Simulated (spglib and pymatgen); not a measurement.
**Y(NiGe)2 in I4/mmm**

```cif
data_Ge4Ni4Y2
_chemical_formula_sum 'Y2 Ni4 Ge4'
_space_group_name_H-M_alt 'I4/mmm'
_space_group_IT_number 139
_space_group_name_Hall '-I 4 2'
_cell_length_a 4.04701
_cell_length_b 4.04701
_cell_length_c 9.70278
_cell_angle_alpha 90.000
_cell_angle_beta 90.000
_cell_angle_gamma 90.000
loop_
_atom_site_label
_atom_site_type_symbol
_atom_site_symmetry_multiplicity
_atom_site_Wyckoff_symbol
_atom_site_fract_x
_atom_site_fract_y
_atom_site_fract_z
_atom_site_occupancy
Y1 Y 2 a 0.00000 0.00000 0.00000 1
Ni1 Ni 4 d 0.00000 0.50000 0.25000 1
Ge1 Ge 4 e 0.00000 0.00000 0.37063 1
```

**Question.** What layers does a cut along (110) meet, and what is the surface unit cell?

**Answer.** Surface mesh 5.633 Å × 5.633 Å, angle 118.9°, area 27.77 Å². The stacking repeats (up to a lateral shift) every 2.862 Å. Layers (atoms within 0.1 Å grouped), per mesh:

```csv
layer,height (Å),atoms,gap to next (Å)
1,0.00,Ni2,1.43
2,1.43,Ge2 Y,1.43
```

The structure is the DFT-relaxed one (GGA, GGA+U or r2SCAN) of Materials Project entry mp-5109. Worked out with spglib and pymatgen to 0.01 Å.
